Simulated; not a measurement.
Records of electronic-structure calculations.

```
H-capped ZnSe nanowire along [110] (30 atoms): cost and accuracy of settings
1.0
    16.45779    0.00000    0.00000
     0.00000   15.53902    0.00000
     0.00000    0.00000    8.01576
Zn Se H
8 6 16
Direct
  0.49923 0.36974 0.24856
  0.49936 0.36928 0.75443
  0.32714 0.50058 0.99484
  0.49861 0.62973 0.24679
  0.32932 0.49911 0.49969
  0.50033 0.62866 0.74778
  0.67406 0.49890 0.00026
  0.67201 0.49979 0.50020
  0.58459 0.37093 0.99805
  0.58667 0.37021 0.50086
  0.41316 0.49907 0.24853
  0.58601 0.62858 0.99759
  0.41423 0.50088 0.75052
  0.58524 0.62767 0.50168
  0.44579 0.29059 0.24903
  0.63888 0.29389 0.00155
  0.44475 0.29053 0.74738
  0.63991 0.29356 0.49690
  0.27312 0.42052 0.00365
  0.27330 0.58149 0.00333
  0.44499 0.70858 0.24951
  0.63739 0.70651 0.00026
  0.27316 0.58117 0.50088
  0.27307 0.41715 0.50232
  0.44333 0.71163 0.75087
  0.63673 0.70398 0.49778
  0.72694 0.50175 0.15912
  0.72519 0.50107 0.84812
  0.72483 0.50089 0.34269
  0.72468 0.50290 0.65816
# method: Kohn-Sham DFT, PBE, PAW (set soft_2, large core), plane waves (and 5 further levels or steps)
# program: unnamed code
# settings of one run: cutoff 420 eV, 1×1×2 k-mesh, Fermi-Dirac occupations, smearing width 0.05 eV
# cost: 9 runs, 20 min in all on 4 threads of Arm Neoverse V2, shared host (the runs of this entry)
# notes: The program’s warnings: datasets by core and xc potential rough in thin density. 6 levels are partly filled by over 2 % (on the run’s k-points), and the list of levels jumps by 1.3 eV between +1.30 and +2.60 eV: the Fermi level sits among few, sparse states, as at a band edge, among defect levels or in a metal whose levels bunch into shells on a coarse mesh. The geometry was built by rule and isn’t relaxed at this level: its force components are 0.48 eV/Å r.m.s.
# free energy per atom: -1408.9237 eV/atom
# r.m.s. force component: 0.4845 eV/Å
# wall time of the 8 DFT runs: 20 min
```

[Logs are printed without paths, hosts, clocks, repeated set-up lines and the standing remarks that a program may print on its own settings, such as how far it seeks lower states.]

[Hosts, paths, dates, database ids (printed as entryN), source tags and the programs' standing remarks are cut or masked in the printed files.]
